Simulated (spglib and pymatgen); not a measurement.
## LaFe9Si4 in I4/mcm

```cif
data_Fe36La4Si16
_chemical_formula_sum 'La4 Fe36 Si16'
_space_group_name_H-M_alt 'I4/mcm'
_space_group_IT_number 140
_space_group_name_Hall '-I 4 2c'
_cell_length_a 7.91042
_cell_length_b 7.91042
_cell_length_c 11.56765
_cell_angle_alpha 90.000
_cell_angle_beta 90.000
_cell_angle_gamma 90.000
loop_
_atom_site_label
_atom_site_type_symbol
_atom_site_symmetry_multiplicity
_atom_site_Wyckoff_symbol
_atom_site_fract_x
_atom_site_fract_y
_atom_site_fract_z
_atom_site_occupancy
La1 La 4 a 0.00000 0.00000 0.25000 1
Fe1 Fe 16 k 0.20137 0.06372 0.00000 1
Fe2 Fe 16 l 0.38078 0.11922 0.18026 1
Fe3 Fe 4 d 0.00000 0.50000 0.00000 1
Si1 Si 16 l 0.17625 0.32375 0.12004 1
```

Q: Do the factor-group analysis of the Γ-point phonons.

A: Point group 4/mmm, 28 atoms in the primitive cell, 84 modes. Γ = 6A1g + 5A2g + 4B1g + 6B2g + 9Eg + 3A1u + 7A2u + 6B1u + 3B2u + 13Eu. Acoustic: A2u + Eu. IR active: 6A2u + 12Eu. Raman active: 6A1g + 4B1g + 6B2g + 9Eg. Silent: 5A2g + 3A1u + 6B1u + 3B2u. (Labels as in phonopy's character tables, standard setting.)

Structure: Materials Project mp-662529, relaxed with DFT. Worked out with spglib and pymatgen to 0.01 Å.
